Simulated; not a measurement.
Bond length: PBE against PBE0 for 9 species with Al–C bonds (Å; each level at its own relaxed geometries; where no basis is named, def2-TZVP; DFT functionals carry a dispersion term only where D3 is named).

```csv
species,quantity,PBE
"C3H5Al (SMILES [AlH2][C]1=CC1), singlet",mean Al–C bond,1.926
"C3H10Al2 (SMILES C[CH2][AlH][CH2][AlH2]), singlet",mean Al–C bond,1.959
"Al(Me)3(NH3), singlet",mean Al–C bond,1.994
"Al(Me)(OH)2, singlet",mean Al–C bond,1.952
"C2H8Al2, [CH3][AlH][CH2][AlH2] (C1), singlet",mean Al–C bond,1.956
"[Al(Me)2(OH2)]+, singlet",mean Al–C bond,1.927
"C3H7Al (SMILES C=[CH][AlH][CH3]), singlet",mean Al–C bond,1.959
"C2H8AlN, C[CH2][AlH][NH2] (Cs), singlet",mean Al–C bond,1.972
"[Al(Me)F]+ (SMILES [CH3][Al+][F]), singlet",mean Al–C bond,1.916
```

Problem. In which direction, and by how much, should these PBE values differ from PBE0?

Solution. Over these rows PBE lies above PBE0 in 9 and below it in 0. Mean signed difference +0.012 Å (median +0.012), mean absolute 0.012 Å. Range: +0.009 (C3H5Al (SMILES [AlH2][C]1=CC1), singlet) to +0.014 ([Al(Me)F]+ (SMILES [CH3][Al+][F]), singlet); nearest: C3H5Al (SMILES [AlH2][C]1=CC1), singlet.

```json
[
 {"species": "C3H5Al (SMILES [AlH2][C]1=CC1), singlet", "quantity": "mean Al–C bond", "PBE": "1.926", "PBE0": "1.917", "PBE − PBE0": "+0.009"},
 {"species": "Al(Me)3(NH3), singlet", "quantity": "mean Al–C bond", "PBE": "1.994", "PBE0": "1.983", "PBE − PBE0": "+0.011"},
 {"species": "[Al(Me)2(OH2)]+, singlet", "quantity": "mean Al–C bond", "PBE": "1.927", "PBE0": "1.916", "PBE − PBE0": "+0.011"},
 {"species": "C3H7Al (SMILES C=[CH][AlH][CH3]), singlet", "quantity": "mean Al–C bond", "PBE": "1.959", "PBE0": "1.948", "PBE − PBE0": "+0.011"},
 {"species": "C3H10Al2 (SMILES C[CH2][AlH][CH2][AlH2]), singlet", "quantity": "mean Al–C bond", "PBE": "1.959", "PBE0": "1.947", "PBE − PBE0": "+0.012"},
 {"species": "Al(Me)(OH)2, singlet", "quantity": "mean Al–C bond", "PBE": "1.952", "PBE0": "1.940", "PBE − PBE0": "+0.012"},
 {"species": "C2H8Al2, [CH3][AlH][CH2][AlH2] (C1), singlet", "quantity": "mean Al–C bond", "PBE": "1.956", "PBE0": "1.944", "PBE − PBE0": "+0.012"},
 {"species": "C2H8AlN, C[CH2][AlH][NH2] (Cs), singlet", "quantity": "mean Al–C bond", "PBE": "1.972", "PBE0": "1.960", "PBE − PBE0": "+0.012"},
 {"species": "[Al(Me)F]+ (SMILES [CH3][Al+][F]), singlet", "quantity": "mean Al–C bond", "PBE": "1.916", "PBE0": "1.902", "PBE − PBE0": "+0.014"}
]
```

PBE0 is itself an approximate functional, so these are differences between two approximations. How the rows were picked: each rests on the lowest structure that PBE0 found for a species, here main-group singlets alone whose bonds of this kind lie within 0.06 Å of each other, and only if it has the bonds drawn (isomer and cluster sets apart). 19 such values of this class stand on points that pass the checks (modes over 15 cm⁻¹, clear bonding, no singlet with degenerate open orbitals and, where defined, T1 under 0.022 for singlets or 0.03 for open shells and <S²> within 0.1 of the pure value); species with a large T1 in CCSD(T) are not taken. For 17 of them PBE reaches like points (same bonds, angles within 12°, torsions within 30°, angle sums at three-coordinate atoms within 8°) that pass too; the other 2 are left out, so the spread may be understated. These 9, one a species, are a random draw from those not tabulated elsewhere. Differences are taken before rounding.

C3H5Al (SMILES [AlH2][C]1=CC1), singlet, C3H7Al (SMILES C=[CH][AlH][CH3]), singlet: The multiplicity was held at 1; other spin states were not compared, and one may lie lower.
